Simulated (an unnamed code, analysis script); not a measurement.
## Linear Nb chain, spacing 2.521 Å: magnetic anisotropy by several levels: cost of one run

unnamed code; unnamed-code DFT on spinors with self-consistent spin-orbit coupling, moments typed along an axis; PBE, PAW set soft_1; PAW set soft_1. The cell holds 1 atom.

The input, input.yaml:

```yaml
crystal:
  lattice:
    - [12.0, 0.0, 0.0]
    - [0.0, 12.0, 0.0]
    - [0.0, 0.0, 2.521]
  atoms:
    - { symbol: Nb, position: [0.5, 0.5, 0.0], spin: 0.76, spin_axis: [0.0, 0.0, 1.0] }
kpoints:
  mp_grid: { grid: [1, 1, 74] }
hamiltonian:
  xc: pbe
  pseudopotentials: { kind: paw_fr, paw: { folder: soft_1 } }
scf:
  occupations: { method: fermi_dirac, width: 0.1 }
  max_iter: 120
  convergence: { dr2_threshold: 1.0e-08 }
  lower_state_search: "off"
basis:
  ecutwfc: 420.0
magnetization:
  noncollinear: true
  spin_orbit: true
output:
  hubbard: { sites: [{ species: Nb, l: d }] }
```

The run is started by

```console
$ dft run input.yaml --threads 2 --pin off --max-ram 4096MiB --backend cpu --events-out ev --progress --plain --runs-dir out
```

For reference, a run of the same kind (1 atom, 22 k-points, 22 bands, 7,097 plane waves and two-component spinors; 14 SCF cycles) took 54 s and 0.96 GiB on the same hardware.

Q: Estimate wall time and peak memory on 2 threads of Arm Neoverse V1, shared host.

A cutoff of 420 eV is a sphere of radius 10.5 Å⁻¹, so a cell of 363 Å³ holds about V·G³/6π² = 7,095 plane waves. Symmetry cuts the 1×1×74 mesh from 74 to 38 points. The run has 38 k-points, 22 bands, 7,097 plane waves and two-component spinors. Taking the work of a cycle as k-points × spins × bands × plane waves, that is 1.7 times the reference, or 94 s at the reference's 14 cycles. The run needed 20 SCF cycles, which makes it about 2.2 min. One copy of the wavefunctions takes 0.18 GiB at 16 bytes a coefficient, against 0.1 GiB in the reference; grids, projectors and work arrays come on top. Measured: about 1.8 min, with a peak of 1.2 GiB. The run was quicker than this simple count says.

[Logs and program files are shortened in this print: banners, set-up blocks, solver, clock and traceback lines can be left out without a mark of their own.]

[Logs are printed without paths, hosts, clocks, repeated set-up lines and the standing remarks that a program may print on its own settings, such as how far it seeks lower states.]

[Hosts, paths, dates, database ids (printed as entryN), source tags and the programs' standing remarks are cut or masked in the printed files.]
